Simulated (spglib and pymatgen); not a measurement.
**TaWSe4 in P-6m2**

```cif
data_Se4TaW
_chemical_formula_sum 'Ta1 W1 Se4'
_space_group_name_H-M_alt 'P-6m2'
_space_group_IT_number 187
_space_group_name_Hall 'P -6 2'
_cell_length_a 3.40252
_cell_length_b 3.40252
_cell_length_c 13.57550
_cell_angle_alpha 90.000
_cell_angle_beta 90.000
_cell_angle_gamma 120.000
loop_
_atom_site_label
_atom_site_type_symbol
_atom_site_symmetry_multiplicity
_atom_site_Wyckoff_symbol
_atom_site_fract_x
_atom_site_fract_y
_atom_site_fract_z
_atom_site_occupancy
Ta1 Ta 1 f 0.66667 0.33333 0.50000 1
W1 W 1 e 0.66667 0.33333 0.00000 1
Se1 Se 2 h 0.33333 0.66667 0.37404 1
Se2 Se 2 g 0.00000 0.00000 0.12188 1
```

Decompose the zone-centre vibrations into irreducible representations and say which are IR or Raman active.

Point group -6m2, 6 atoms in the primitive cell, 18 modes. Γ = 2A1' + 4E' + 4A2'' + 2E''. Acoustic: E' + A2''. IR active: 3E' + 3A2''. Raman active: 2A1' + 3E' + 2E''. Silent: none. (Labels as in phonopy's character tables, standard setting.)

Can this crystal be polar, piezoelectric or chiral, and how many independent tensor components has it?


| Quantity | Value |
|---|---|
| Point group | -6m2 |
| Centre of inversion | no |
| Chiral (Sohncke) group | no |
| Spontaneous polarisation | forbidden |
| Dielectric tensor | 2 independent; non-zero ε11, ε22, ε33 |
| Piezoelectric tensor | 1 independent; non-zero d16, d21, d22 |
| Elastic tensor | 5 independent; non-zero C11, C12, C13, C22, C23, C33, C44, C55, C66 |

(Cartesian frame: a along x, b in the xy plane; Voigt indices.)

Structure: Materials Project mp-1217821, relaxed with DFT. Analysis: spglib and pymatgen, 0.01 Å.
